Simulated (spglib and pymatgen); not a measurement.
**TmNiAs: one structure**

The cell below is in an arbitrary setting: basis, origin, orientation and order of atoms are not standard.

```yaml
crystal:
  lattice:
    - [-2.00128, -3.46633, 15.01616]
    - [6.00385, -3.46633, 0.00000]
    - [-4.00257, 0.00000, 15.01616]
  atoms:
    - { symbol: As, position: [0.75291, 0.56818, 0.26024] }
    - { symbol: As, position: [0.25291, 0.40152, 0.26024] }
    - { symbol: As, position: [0.49291, 0.82818, 0.78024] }
    - { symbol: As, position: [0.99291, 0.66152, 0.78024] }
    - { symbol: Ni, position: [0.00894, 0.31215, 0.74818] }
    - { symbol: Ni, position: [0.23688, 0.08421, 0.29230] }
    - { symbol: Ni, position: [0.73688, 0.91755, 0.29230] }
    - { symbol: Ni, position: [0.50894, 0.14549, 0.74818] }
    - { symbol: Tm, position: [0.12291, 0.86485, 0.52024] }
    - { symbol: Tm, position: [0.87291, 0.11485, 0.02024] }
    - { symbol: Tm, position: [0.62291, 0.36485, 0.52024] }
    - { symbol: Tm, position: [0.37291, 0.61485, 0.02024] }
```

Q: Determine the space group and list the independent atoms.

A: Hexagonal, point group 6/mmm, Pearson symbol hP12; the primitive cell holds 12 atoms. Sites, in one of the equivalent choices of origin:

Space group P6₃/mmc (No. 194); a = 4.0026 Å, b = 4.0026 Å, c = 15.0162 Å, α = 90.00°, β = 90.00°, γ = 120.00°

| atom | site | symmetry | x | y | z |
|---|---|---|---|---|---|
| Tm | 2b | -6m2 | 0.0000 | 0.0000 | 0.2500 |
| Tm | 2a | -3m. | 0.0000 | 0.0000 | 0.0000 |
| Ni | 4f | 3m. | 0.3333 | 0.6667 | 0.1360 |
| As | 4f | 3m. | 0.6667 | 0.3333 | 0.1200 |

The structure is the DFT-relaxed one (GGA, GGA+U or r2SCAN) of Materials Project entry mp-1207672. Worked out with spglib and pymatgen to 0.01 Å.
